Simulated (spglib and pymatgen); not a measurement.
**Fe(NiSe2)2: one structure**

Space group C2/m (No. 12); a = 12.120 Å, b = 3.582 Å, c = 6.206 Å, α = γ = 90.00°, β = 119.56°

| atom | site | symmetry | x | y | z |
|---|---|---|---|---|---|
| Fe | 2a | 2/m | 0.0000 | 0.0000 | 0.0000 |
| Ni | 4i | m | 0.2605 | 0.0000 | 0.2884 |
| Se | 4i | m | 0.3645 | 0.0000 | 0.0235 |
| Se | 4i | m | 0.1148 | 0.0000 | 0.4499 |

Which reflections appear in the electron diffraction pattern down [112]?

one of each Friedel pair, out to 0.86 1/Å (kinematic intensities, thin crystal, no double diffraction; above 0.5 % of the strongest):

| hkl | g (1/Å) | d (Å) | I (%) |
|---|---|---|---|
| 2 0 -1 | 0.189 | 5.298 | 9.1 |
| 1 -1 0 | 0.295 | 3.392 | 6.5 |
| 1 1 -1 | 0.322 | 3.102 | 1.0 |
| 3 -1 -1 | 0.376 | 2.661 | 36 |
| 4 0 -2 | 0.378 | 2.649 | 100 |
| 3 1 -2 | 0.438 | 2.281 | 7.6 |
| 6 0 -3 | 0.566 | 1.766 | 1.3 |
| 0 2 -1 | 0.588 | 1.700 | 0.6 |
| 2 -2 0 | 0.590 | 1.696 | 1.7 |
| 2 2 -2 | 0.645 | 1.551 | 1.0 |
| 4 -2 -1 | 0.649 | 1.542 | 2.2 |
| 7 -1 -3 | 0.681 | 1.469 | 2.9 |
| 4 2 -3 | 0.746 | 1.341 | 4.0 |
| 6 -2 -2 | 0.752 | 1.331 | 26 |
| 8 0 -4 | 0.755 | 1.324 | 31 |
| 9 -1 -4 | 0.855 | 1.169 | 6.3 |

Structure: Materials Project mp-1025359, relaxed with DFT. Worked out with spglib and pymatgen to 0.01 Å.
